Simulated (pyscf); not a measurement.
Structures and frequencies: ωB97X-D3(BJ)/def2-SVP in PySCF.

Problem. PBE/def2-TZVP puts the barrier of H₃Si–SiH₂–SiH₂–SiH₃ + hydrogen fluoride (HF) -> F–SiH₂–SiH₃ + disilane (H₃Si–SiH₃) (four-centre exchange; singlet surface; Si–Si, F–H broken, F–Si, H–Si formed) at 29.5 kcal/mol and the reaction energy at -23.8 kcal/mol, from the separated reactants. What do r²SCAN/def2-TZVP, M06-2X/def2-TZVP, ωB97M-D3(BJ)/def2-TZVP give on the same structures?

Solution. r²SCAN: ΔE‡ = 31.5 kcal/mol, ΔE = -26.3 kcal/mol; M06-2X: ΔE‡ = 36.7 kcal/mol, ΔE = -27.9 kcal/mol; ωB97M-D3(BJ): ΔE‡ = 34.7 kcal/mol, ΔE = -27.3 kcal/mol. PBE's barrier lies under all of them, by 2.0 to 7.2 kcal/mol. Its reaction energy lies over all of them, by 2.4 to 4.0 kcal/mol. At the saddle there is also a short H–Si contact that neither side keeps. One saddle was located; it need not be the lowest between these sides.
